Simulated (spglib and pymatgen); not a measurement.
BaFe2S2O: orthorhombic, a = 4.1125 Å, b = 9.8441 Å, c = 6.6894 Å, α = 90.00°, β = 90.00°, γ = 90.00°.

Task: Compute d for (1 2 -2) and (1 1 -1) and their interplanar angle.

Result: d(1 2 -2) = 2.295 Å, d(1 1 -1) = 3.301 Å, angle between normals 19.4°; both lie in the zone [0 -1 -1].

Task: Give the spacings of the planes (-2 1 2) and (3 -1 -1) and the angle between them.

Result: d(-2 1 2) = 1.725 Å, d(3 -1 -1) = 1.331 Å, angle between normals 160.1°; both lie in the zone [1 4 -1].

Task: Compute d for (3 -2 3) and (-1 2 0) and their interplanar angle.

Result: d(3 -2 3) = 1.136 Å, d(-1 2 0) = 3.156 Å, angle between normals 141.6°; both lie in the zone [-6 -3 4].

Structure: Materials Project mp-1095213, relaxed with DFT. By spglib and pymatgen, symprec 0.01 Å.
